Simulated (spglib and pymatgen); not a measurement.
An unreduced description of a crystal follows.

```cif
data_Hf3Re3Si3
_chemical_formula_sum 'Hf3 Re3 Si3'
_space_group_name_H-M_alt 'P 1'
_space_group_IT_number 1
_cell_length_a 12.06678
_cell_length_b 7.75440
_cell_length_c 6.96676
_cell_angle_alpha 153.952
_cell_angle_beta 150.000
_cell_angle_gamma 38.917
loop_
_space_group_symop_operation_xyz
  'x, y, z'
loop_
_atom_site_label
_atom_site_type_symbol
_atom_site_fract_x
_atom_site_fract_y
_atom_site_fract_z
_atom_site_occupancy
Hf1 Hf 0.55939 0.93068 0.38205 1
Hf2 Hf 0.96399 0.93068 0.59585 1
Hf3 Hf 0.15479 0.93068 0.38205 1
Re1 Re 0.55939 0.43068 0.54264 1
Re2 Re 0.81538 0.43068 0.54264 1
Re3 Re 0.30340 0.43068 0.77467 1
Si1 Si 0.89272 0.43068 0.28665 1
Si2 Si 0.22605 0.43068 0.28665 1
Si3 Si 0.55939 0.93068 0.78665 1
```

### Question
Find the space group, the conventional cell and the occupied Wyckoff positions.

### Answer
Hexagonal, point group -6m2, Pearson symbol hP9; the primitive cell holds 9 atoms. Sites, in one of the equivalent choices of origin:

Space group P-62m (No. 189); a = b = 6.9668 Å, c = 3.4051 Å, α = β = 90.00°, γ = 120.00°

```tsv
atom	site	symmetry	x	y	z
Hf	3g	m2m	0.4046	0.4046	0.5000
Si	2c	-6..	0.3333	0.6667	0.0000
Si	1b	-62m	0.0000	0.0000	0.5000
Re	3f	m2m	0.0000	0.2560	0.0000
```

The structure is the DFT-relaxed one (GGA, GGA+U or r2SCAN) of Materials Project entry mp-1079831. By spglib and pymatgen, symprec 0.01 Å.
